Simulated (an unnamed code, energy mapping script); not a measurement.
## Spin model of MnTlTe2 from collinear orders

Wanted: the magnetic order of MnTlTe2, its couplings and an estimate of its ordering temperature, by LDA+U (1.32 eV).

Main program and level: unnamed code; LDA with U = 1.32 eV on Mn d, ortho-atomic projectors; plane waves, U on orthogonalised atomic orbitals unless named otherwise, collinear spin, no spin–orbit coupling.

### 1. Starting point

It takes space group R3m (No. 160, trigonal). Conventional cell: a = 4.118 Å, b = 4.118 Å, c = 23.305 Å, α = 90.00°, β = 90.00°, γ = 120.00°. Mn has 6 Te at 2.84 to 2.86 Å nearest. Tl has 6 Te at 3.32 Å nearest. Nearest to Te lie 3 Mn at 2.86 Å and 3 Tl at 3.32 Å. Te has 3 Mn at 2.84 Å and 3 Tl at 3.32 Å nearest. invented: TlCrS2 (R3m) with Te for S, Mn for Cr. Farther neighbours and most contacts between anions are not listed.

This cell was built for the study (invented: TlCrS2 (R3m) with Te for S, Mn for Cr), not taken from an experiment; the compound need not form in this structure.

The cell was relaxed beforehand in the unnamed code under PBEsol with U = 4 eV on Mn d, ortho-atomic projectors, from parallel moments.

The U corrects the self-interaction that lets semilocal functionals spread d and f electrons too far. Its value here is typed, not computed.

### 2. Which atoms carry moments

One run in the crystal's own cell, under LDA with U = 3.2 eV on Mn d, ortho-atomic projectors, shows which elements keep a moment. Transition or f elements with 0.3 μB or more enter the spin model; moments induced on other atoms do not.

Input file input.yaml:

```yaml
crystal:
  lattice:
    - [2.058890555, 1.188701016, 7.768315255]
    - [-2.058890555, 1.188701016, 7.768315255]
    - [0.0, -2.377402033, 7.768315255]
  atoms:
    - { symbol: Mn, position: [0.999390923, 0.999390923, 0.999390923], spin: 4.5 }
    - { symbol: Tl, position: [0.166913465, 0.166913465, 0.166913465] }
    - { symbol: Te, position: [0.400871216, 0.400871216, 0.400871216] }
    - { symbol: Te, position: [0.599524396, 0.599524396, 0.599524396] }
magnetization:
  spin_polarized: true
kpoints:
  mp_grid: { grid: [7, 7, 7] }
hamiltonian:
  xc: lda
  hubbard:
    sites: [{ species: Mn, l: d, u_eff: 3.2 }]
    projectors: ortho-atomic
scf:
  occupations: { method: fermi_dirac, width: 0.05 }
output:
  eigenvalues: true
```

Started as:

```bash
> dft run input.yaml --threads 4 --pin off --max-ram 8192MiB --backend cpu --events-out ev --progress --plain --runs-dir out
```

Numbers of over 12 decimals in the logs are rounded to 6 here.

The program printed:

```text
basis.fft_grid_basis auto: the FFT boxes are laid along the combinations [[1, 0, -1], [0, 1, -1], [0, 0, 1]] of the cell's own vectors, 4.118, 4.118 and 8.124 Å long. The dense box has 30×30×60 points. Along the cell's own vectors, as sized, it would have 60×60×60, 4.00 times as many. Of the 6 symmetry operations that the crystal satisfies within crystal.symmetry.tolerance (time reversal apart; of a slab, those that  [...]
Engine: dft, aarch64-unknown-linux-gnu
Pseudopotentials: kind: paw
Pseudopotential: Mn, paw, valence charge 15, recommended cutoff 420 eV (normal), Mn.paw
Pseudopotential: Tl, paw, valence charge 13, recommended cutoff 420 eV (normal), Tl.paw
Pseudopotential: Te, paw, valence charge 16, recommended cutoff 420 eV (normal), Te.paw
Functional definition: SPW92
  exchange = slater_x
  correlation = pw_c
Crystal: 4 atoms, lattice volume = 114.073 Å³
Basis set: ecut = 420 eV, 2215 PW (Γ), FFT grids on a1−a3, a2−a3, a3
Bands: 39, of which v1, the nominal top of the filled ones, is band 30 counted from 1 (29 counted from 0)
Symmetry: 6 space group operations
Space group: R3m (ITA 160), of the structure as read, at distance tolerance 4.8e-5 Å
Magnetic group: BNS 160.65 (UNI 1295), of the structure as read, at distance tolerance 4.8e-5 Å
k-points: 44 of 343 (time reversal used)
Non-local potential: Mn, projectors of the file, l = 0: 3, l = 1: 2, l = 2: 3, l = 3: 1
Non-local potential: Tl, projectors of the file, l = 0: 2, l = 1: 2, l = 2: 2, l = 3: 1
Non-local potential: Te, projectors of the file, l = 0: 2, l = 1: 2, l = 2: 2, l = 3: 2
PAW form: soft (Blöchl's): semilocal exchange-correlation on the pseudo side does not see the compensation charge
PAW frozen core: Mn, regenerated for the run's functional, and the local potential with it (the file was generated under x = pbe(κ = 0.804, μ = 0.219515), c = pbe(β = 0.066725))
PAW frozen core: Tl, regenerated for the run's functional, and the local potential with it (the file was generated under x = pbe(κ = 0.804, μ = 0.219515), c = pbe(β = 0.066725))
PAW frozen core: Te, regenerated for the run's functional, and the local potential with it (the file was generated under x = pbe(κ = 0.804, μ = 0.219515), c = pbe(β = 0.066725))
PAW one-centre angular grid: Mn, 590 points (default); XC on 64 Gauss nodes
PAW one-centre angular grid: Tl, 590 points (default); XC on 64 Gauss nodes
PAW one-centre angular grid: Te, 590 points (default); XC on 64 Gauss nodes
Initial density: superposition of atomic densities (chi_scale 0.1, normalization cell)
Starting moments: Σ|m| = 4.5 μB on 1 of 4 sites
Initial wavefunctions: pseudopotential atomic-orbital guess
Functional: x = slater, c = lda
[...]
SCF iter   9: F=—  HF=-28641.255803 eV  |F-HF|=—  |Δ(HF+E_count)|=   4.16e-5  Δρ=2.36e-4 (↑8.22e-5 ↓2.36e-4)  dr2=3.67e-4  dr2_m=1.02e-5  M=4.214 μB ∫|m|=4.878 μB  β_m=0.70  ethr=6.56e-7  ⟨swp⟩=2.0  Hψ=6080  notcnv=0  defer=191
SCF iter  10: F=—  HF=-28641.255767 eV  |F-HF|=—  |Δ(HF+E_count)|=   3.65e-5  Δρ=4.57e-5 (↑4.50e-5 ↓4.57e-5)  dr2=7.05e-5  dr2_m=4.97e-8  M=4.214 μB ∫|m|=4.878 μB  β_m=0.85  ethr=6.12e-7  ⟨swp⟩=1.3  Hψ=3332  notcnv=0  defer=191
SCF iter  11: F=—  HF=-28641.255759 eV  |F-HF|=—  |Δ(HF+E_count)|=   7.98e-6  Δρ=3.45e-5 (↑3.45e-5 ↓2.14e-5)  dr2=1.49e-5  dr2_m=2.03e-7  M=4.214 μB ∫|m|=4.879 μB  β_m=0.93  ethr=1.18e-7  ⟨swp⟩=1.3  Hψ=3386  notcnv=0  defer=191
SCF iter  12: F=—  HF=-28641.255757 eV  |F-HF|=—  |Δ(HF+E_count)|=   1.97e-6  Δρ=1.46e-5 (↑1.46e-5 ↓1.27e-5)  dr2=9.37e-7  dr2_m=3.56e-9  M=4.214 μB ∫|m|=4.879 μB  β_m=0.96  ethr=2.49e-8  ⟨swp⟩=2.0  Hψ=3604  notcnv=0  defer=191
SCF iter  13: F=-28641.255757 eV  HF=-28641.255757 eV  |F-HF|=2.45e-8  |Δ(HF+E_count)|=   1.37e-7  Δρ=2.54e-6 (↑2.54e-6 ↓2.37e-6)  dr2=3.64e-8  dr2_m=2.89e-11  M=4.214 μB ∫|m|=4.879 μB  ethr=1.67e-10  ⟨swp⟩=7.9  Hψ=12776  notcnv=0
SCF 1 converged in 13 iterations: F = -28641.255757 eV  dr2 = 3.64e-8
[...]
SCF converged after 13 iterations
Magnetization: 4.2141 μB (32.1070 up, 27.8930 down)
Absolute magnetization: 4.8775 μB (∫|ρ↑−ρ↓|, with the PAW one-centre terms)
Spin contamination: 0.4058 ħ² per cell (⟨S²⟩ above its minimum at these occupations)
Per-site moments (μB) at R_I (Å): [(4.282744, 1.170821), (0.00816241, 1.368422), (-0.120975, 1.179367), (-0.114017, 1.170821)]
Free energy (F): -28641.255757 eV
Harris-Foulkes:  -28641.255757 eV  (|F-HF|=2.45e-8)
Internal energy: -28641.243582 eV  (E = F + TS)
E sigma→0 (E₀):  -28641.249669 eV
Entropy (-TS):   -0.012175 eV (-3.044 meV/atom)
Fermi energy:    9.030005 eV
--- Per-component energies (eV) ---
  E_band       = -839.676043
  E_kinetic    = 994.615987
  E_local      = -6161.513945  (includes V_loc(G=0)·N_el)
  E_nonlocal   = -32.681126
  E_hartree    = 3103.364325
  E_xc         = -586.452255
  E_vxc        = -494.031268  (∫ρ·V_xc dr)
  E_hubbard    = 0.825118  (on-site DFT+U / exact-exchange correction)
  E_vhub       = -7.017048  (the Hubbard potential's part of the band-sum identity)
  E_paw        = -20135.432210  (= ΣΔE_a)
  E_vpaw       = -1345.769851  (= ΣTr[D̂ρ^β])
  E_aug_tail   = -0.000362  (compensation charges beyond the density's cutoff)
  E_ewald      = -5825.568829
  E_core_change = 1.599715  (= ΣΔE_core)
  E_smearing   = -0.012175  (= −TS)
  E_closure    = 0.000000  (closes the sum)
  Σ components = -28641.255757   (vs F -28641.255757, Δ=0.00e0)
--- Band table (eV; the first three rows and the last of 88) ---
  k-point 0 ↑: bands = [... 26 lower, 4.4925, 7.5315, 7.6956, 8.9116, 8.9116, 9.6927, 9.6927, 12.5385, ... 5 higher]
  k-point 1 ↑: bands = [... 26 lower, 4.4688, 6.6148, 7.9356, 8.4518, 8.5612, 9.2060, 9.5436, 12.3332, ... 5 higher]
  k-point 2 ↑: bands = [... 26 lower, 4.5247, 5.4472, 6.7849, 7.9399, 8.3475, 8.6974, 9.1616, 11.0065, ... 5 higher]
  k-point 43 ↓: bands = [... 26 lower, 8.7193, 9.3384, 10.8864, 11.1914, 11.3562, 11.5764, 11.7906, 13.1441, ... 5 higher]
Occupation matrices written to <dir>
```

Wall time 12 s (4 threads of Arm Neoverse V2, shared host); peak memory 0.63 GiB; 46 s of CPU time.

Spin moment in the sphere by atom:

```csv
atom,spin moment in the sphere (μB)
Mn1,4.28
Tl2,0.01
Te3,-0.12
Te4,-0.11
```

The run ends ferromagnetic; Mn carries the moments.

### 3. One set of occupation matrices for all orders

A corrected shell can settle in several orbital fillings. One parallel run, with an occupation width a fifth wider than the orders use, therefore is to supply the occupation matrices. All orders start from them.

input.yaml, the sections that differ from step 2:

```yaml
kpoints:
  mp_grid: { grid: [9, 9, 9] }
hamiltonian:
  xc: lda
  hubbard:
    sites: [{ species: Mn, l: d, u_eff: 1.32 }]
    projectors: ortho-atomic
scf:
  occupations: { method: fermi_dirac, width: 0.06 }
# crystal, magnetization, output: as in step 2
```

The program printed:

```text
[...]
Crystal: 4 atoms, lattice volume = 114.073 Å³
Basis set: ecut = 420 eV, 2215 PW (Γ), FFT grids on a1−a3, a2−a3, a3
Bands: 39, of which v1, the nominal top of the filled ones, is band 30 counted from 1 (29 counted from 0)
Symmetry: 6 space group operations
[...]
k-points: 85 of 729 (time reversal used)
[...]
Starting moments: Σ|m| = 4.5 μB on 1 of 4 sites
[...]
SCF iter  16: F=-28641.802327 eV  HF=-28641.802327 eV  |F-HF|=6.23e-9  |Δ(HF+E_count)|=   1.28e-7  Δρ=4.48e-7 (↑4.48e-7 ↓3.66e-7)  dr2=6.69e-9  dr2_m=1.25e-11  M=4.106 μB ∫|m|=4.602 μB  ethr=4.65e-11  ⟨swp⟩=1.1  Hψ=18984  notcnv=0
SCF 1 converged in 16 iterations: F = -28641.802327 eV  dr2 = 6.69e-9
[...]
SCF converged after 16 iterations
an eigenvalue changed by more than its tolerance at an iteration that met the thresholds in force, so the SCF went on 2 times, its first undamped step at iteration 14: the last check found none over its tolerance
Magnetization: 4.1056 μB (32.0528 up, 27.9472 down)
Absolute magnetization: 4.6007 μB (∫|ρ↑−ρ↓|, with the PAW one-centre terms)
[...]
Per-site moments (μB) at R_I (Å): [(4.072525, 1.170821), (0.016941, 1.368422), (-0.092729, 1.179367), (-0.084885, 1.170821)]
Free energy (F): -28641.802327 eV
[...]
Internal energy: -28641.782335 eV  (E = F + TS)
E sigma→0 (E₀):  -28641.792331 eV
Entropy (-TS):   -0.019992 eV (-4.998 meV/atom)
Fermi energy:    9.106283 eV
[...]
--- Band table (eV; the first three rows and the last of 170) ---
  k-point 0 ↑: bands = [... 26 lower, 5.6613, 7.6095, 7.6700, 8.8865, 8.8865, 9.8198, 9.8198, 12.5477, ... 5 higher]
  k-point 1 ↑: bands = [... 26 lower, 5.6373, 6.9742, 7.8986, 8.6843, 8.7866, 9.3340, 9.7188, 12.7092, ... 5 higher]
  k-point 2 ↑: bands = [... 26 lower, 5.6039, 6.1286, 7.6928, 8.2434, 8.3712, 8.9799, 9.4463, 11.4811, ... 5 higher]
  k-point 84 ↓: bands = [... 26 lower, 8.7820, 9.5263, 10.2211, 10.3951, 10.6059, 11.2714, 11.4388, 12.9474, ... 5 higher]
Occupation matrices written to <dir>
```

Elapsed: 30 s, on 4 threads; peak memory 0.87 GiB; 2 min of CPU time.

This step gave:

| Property | Result |
| --- | --- |
| final state | ferromagnetic |
| electrons in the corrected shells | 5.503 e |
| largest moment | 4.073 μB |

### 4. Run 1 (parallel; cell A, 8 atoms)

The parallel order is the zero of energy for this cell and mesh.

Input file input.yaml:

```yaml
crystal:
  lattice:
    - [-4.11778111, 0.0, 0.0]
    - [0.0, 7.132206098, 0.0]
    - [2.058890555, -1.188701016, -7.768315255]
  atoms:
    - { symbol: Mn, position: [0.500913616, 0.500304538, 0.001827231], spin: 4.5 }
    - { symbol: Mn, position: [0.000913616, 0.000304539, 0.001827231], spin: 4.5 }
    - { symbol: Tl, position: [0.749629802, 0.916543268, 0.499259605] }
    - { symbol: Tl, position: [0.249629802, 0.416543268, 0.499259605] }
    - { symbol: Te, position: [0.398693176, 0.799564392, 0.797386352] }
    - { symbol: Te, position: [0.898693176, 0.299564392, 0.797386352] }
    - { symbol: Te, position: [0.100713406, 0.700237802, 0.201426812] }
    - { symbol: Te, position: [0.600713406, 0.200237802, 0.201426812] }
magnetization:
  spin_polarized: true
kpoints:
  mp_grid: { grid: [8, 5, 8] }
hamiltonian:
  xc: lda
  hubbard:
    sites:
      - { species: Mn, l: d, u_eff: 1.32 }
      - { site: 0, l: d, u_eff: 1.32, starting_ns: [{ spin: up, occupation_matrix: mn1_major }, { spin: down, occupation_matrix: mn1_minor }] }
      - { site: 1, l: d, u_eff: 1.32, starting_ns: [{ spin: up, occupation_matrix: mn1_major }, { spin: down, occupation_matrix: mn1_minor }] }
    projectors: ortho-atomic
    occupation_matrices:
      mn1_major:
        matrix:
          - [0.992, 0.0, 0.0, 0.0, 0.0]
          - [0.0, 0.953, 0.0, 0.0, -0.03]
          - [0.0, 0.0, 0.953, -0.03, 0.0]
          - [0.0, 0.0, -0.03, 0.972, 0.0]
          - [0.0, -0.03, 0.0, 0.0, 0.972]
      mn1_minor:
        matrix:
          - [0.052, 0.0, 0.0, 0.0, 0.0]
          - [0.0, 0.185, 0.0, 0.0, 0.094]
          - [0.0, 0.0, 0.185, 0.094, 0.0]
          - [0.0, 0.0, 0.094, 0.12, 0.0]
          - [0.0, 0.094, 0.0, 0.0, 0.12]
scf:
  occupations: { method: fermi_dirac, width: 0.05 }
output:
  eigenvalues: true
  write_density: true
  write_potential: true
  elf: true
  volumetric_format: npy
```

The program printed:

```text
[...]
Crystal: 8 atoms, lattice volume = 228.147 Å³
Basis set: ecut = 420 eV, 4459 PW (Γ)
Bands: 78, of which v1, the nominal top of the filled ones, is band 60 counted from 1 (59 counted from 0)
Symmetry: 4 space group operations
[...]
k-points: 93 of 320 (time reversal used)
[...]
Starting moments: Σ|m| = 9 μB on 2 of 8 sites
[...]
SCF iter   1: F=—  HF=-57283.726406 eV  |F-HF|=—  |Δ(HF+E_count)|=         —  Δρ=2.66e-2 (↑1.01e-2 ↓2.66e-2)  dr2=4.46e0  dr2_m=3.03e-1  M=8.319 μB ∫|m|=8.596 μB  β_m=0.30  ethr=3.10e-3  ⟨swp⟩=6.4  Hψ=53735  notcnv=0  defer=313
[...]
SCF iter  14: F=-57283.602298 eV  HF=-57283.602298 eV  |F-HF|=1.00e-8  |Δ(HF+E_count)|=   6.37e-9  Δρ=1.33e-6 (↑1.33e-6 ↓9.21e-7)  dr2=1.22e-8  dr2_m=1.61e-10  M=8.239 μB ∫|m|=9.208 μB  ethr=4.87e-11  ⟨swp⟩=1.0  Hψ=39520  notcnv=0
SCF 1 converged in 14 iterations: F = -57283.602298 eV  dr2 = 1.22e-8
[...]
SCF converged after 14 iterations
[...]
Magnetization: 8.2386 μB (64.1193 up, 55.8807 down)
Absolute magnetization: 9.2061 μB (∫|ρ↑−ρ↓|, with the PAW one-centre terms)
[...]
Per-site moments (μB) at R_I (Å): [(4.075782, 1.170821), (4.075782, 1.170821), (0.018892, 1.368422), (0.018892, 1.368422), (-0.091645, 1.179367), (-0.091645, 1.179367), (-0.082468, 1.170821), (-0.082468, 1.170821)]
Free energy (F): -57283.602298 eV
[...]
Internal energy: -57283.575762 eV  (E = F + TS)
E sigma→0 (E₀):  -57283.589030 eV
Entropy (-TS):   -0.026536 eV (-3.317 meV/atom)
Fermi energy:    9.114485 eV
[...]
--- Specified on-site occupations, and those of the state reported ---
  electrons in the specified blocks: 11.0080 specified, 11.0043 found
  site 0 (l=d) ↓: largest change of an orbital's occupation 0.0015; electrons 0.6620 specified, 0.6596 found; spectral distance 0.0019
[...]
site 0 (l=d) ↑: largest change of an orbital's occupation 0.0013; electrons 4.8420 specified, 4.8425 found; spectral distance 0.0018
[...]
--- Band table (eV; the first three rows and the last of 186) ---
  k-point 0 ↑: bands = [... 56 lower, 6.5719, 7.4296, 7.6077, 7.6674, 8.8852, 8.8863, 8.9608, 9.4020, ... 14 higher]
  k-point 1 ↑: bands = [... 56 lower, 6.7962, 6.9824, 7.3806, 8.3957, 8.9018, 8.9030, 9.0505, 9.0702, ... 14 higher]
  k-point 2 ↑: bands = [... 56 lower, 6.5523, 7.2186, 7.2759, 8.5613, 8.9454, 8.9466, 9.1565, 9.2635, ... 14 higher]
  k-point 92 ↓: bands = [... 56 lower, 9.8817, 10.0162, 10.3359, 10.4737, 10.5610, 10.5689, 10.6722, 10.7516, ... 14 higher]
Occupation matrices written to <dir>
```

Run time: 2.4 min. Hardware: 4 threads; peak memory 2.6 GiB; 9.4 min of CPU time.

Spin moment in the sphere by atom:

```
atom  spin moment in the sphere (μB)
 Mn1                            4.08
 Mn2                            4.08
 Tl3                            0.02
 Tl4                            0.02
 Te5                           -0.09
 Te6                           -0.09
 Te7                           -0.08
 Te8                           -0.08
```

The run ends ferromagnetic.

Spin density in the ab plane at fractional z = 0.002, with atoms of Mn within 0.2 Å of it.

Values in e/Å³, 24 rows by 14 columns, each cell a mean:
```
5.0 2.9 0.7 0.2 0.0 0.0 0.0 0.0 0.0 0.0 0.1 0.3 1.3 3.5
1.7 1.1 0.4 0.1 0.0 0.0 0.0 0.0 0.0 0.0 0.1 0.2 0.6 1.3
0.3 0.2 0.1 0.1 0.0 0.0 0.0 0.0 0.0 0.0 0.0 0.1 0.2 0.3
0.1 0.1 0.0 0.0 0.0 0.0 0.0 0.0 0.0 0.0 0.0 0.0 0.1 0.1
0.0 0.0 0.0 0.0 0.0 0.0 0.0 0.0 0.0 0.0 0.0 0.0 0.0 0.0
0.0 0.0 0.0 0.0 0.0 0.0 0.0 0.0 0.0 0.0 0.0 0.0 0.0 0.0
0.0 0.0 0.0 0.0 0.0 0.0 0.0 0.0 0.0 0.0 0.0 0.0 0.0 0.0
0.0 0.0 0.0 0.0 0.0 0.0 0.0 0.1 0.0 0.0 0.0 0.0 0.0 0.0
0.0 0.0 0.0 0.0 0.1 0.1 0.2 0.2 0.2 0.1 0.0 0.0 0.0 0.0
0.0 0.0 0.0 0.0 0.1 0.3 0.7 0.9 0.6 0.3 0.1 0.0 0.0 0.0
0.0 0.0 0.0 0.1 0.3 0.9 3.1 4.1 2.2 0.7 0.2 0.1 0.0 0.0
0.0 0.0 0.0 0.1 0.4 1.5 5.3 7.2 3.7 1.1 0.2 0.1 0.0 0.0
0.0 0.0 0.0 0.1 0.3 1.1 3.8 5.0 2.6 0.8 0.2 0.1 0.0 0.0
0.0 0.0 0.0 0.1 0.2 0.5 1.4 1.7 1.0 0.4 0.1 0.0 0.0 0.0
0.0 0.0 0.0 0.0 0.1 0.1 0.3 0.3 0.2 0.1 0.0 0.0 0.0 0.0
0.0 0.0 0.0 0.0 0.0 0.1 0.1 0.1 0.1 0.0 0.0 0.0 0.0 0.0
0.0 0.0 0.0 0.0 0.0 0.0 0.0 0.0 0.0 0.0 0.0 0.0 0.0 0.0
0.0 0.0 0.0 0.0 0.0 0.0 0.0 0.0 0.0 0.0 0.0 0.0 0.0 0.0
0.0 0.0 0.0 0.0 0.0 0.0 0.0 0.0 0.0 0.0 0.0 0.0 0.0 0.0
0.1 0.0 0.0 0.0 0.0 0.0 0.0 0.0 0.0 0.0 0.0 0.0 0.0 0.0
0.2 0.2 0.1 0.0 0.0 0.0 0.0 0.0 0.0 0.0 0.0 0.1 0.1 0.2
0.9 0.6 0.2 0.1 0.0 0.0 0.0 0.0 0.0 0.0 0.0 0.1 0.3 0.7
4.0 2.4 0.6 0.2 0.0 0.0 0.0 0.0 0.0 0.0 0.1 0.2 1.1 2.9
7.1 4.1 0.9 0.2 0.1 0.0 0.0 0.0 0.0 0.0 0.1 0.3 1.7 5.0
```
Columns run along a (4.1 Å), rows up along b (7.1 Å). Atoms in or near the plane, at fractional coordinates: Mn at (0.50, 0.50), Mn at (0.00, 0.00).

ELF in the ab plane at fractional z = 0.002, with atoms of Mn within 0.2 Å of it. It is the smooth field of the valence electrons, not physical close to the nuclei.

Ten even steps from '_' (0.14) to '@' (0.88), each cell a mean:
```
@@##--________________..++%%
**==..____..........____::++
..______....::::::..______..
________....::::::....______
....______..::::::..______..
::....____....::..______..::
::::..______......______..::
--::::..______________..::--
--::::..______________..::::
::::..____..--==::____..::::
....____..==##%%**--____....
________..++@@@@%%==________
________..==%%@@##==________
......____::++**==..____....
::::..______....______..::::
::::....______________..::::
::::..______......______..::
::..______..::::....____....
....____....::--::..______..
________..::----::::..______
________..::::--::::..______
==--____....::::::..____..--
%%##--____........______==##
@@%%==________________..**@@
```
Columns run along a (4.1 Å), rows up along b (7.1 Å). Atoms in or near the plane, at fractional coordinates: Mn at (0.50, 0.50), Mn at (0.00, 0.00).

(Part 1 of 3 ends here.)

[Logs and program files are shortened in this print: banners, set-up blocks, solver, clock and traceback lines can be left out without a mark of their own.]

[Logs are printed without paths, hosts, clocks, repeated set-up lines and the standing remarks that a program may print on its own settings, such as how far it seeks lower states.]

[Hosts, paths, dates, database ids (printed as entryN), source tags and the programs' standing remarks are cut or masked in the printed files.]

[Where a cell is said to come from a database of computed structures, the database is the Materials Project.]
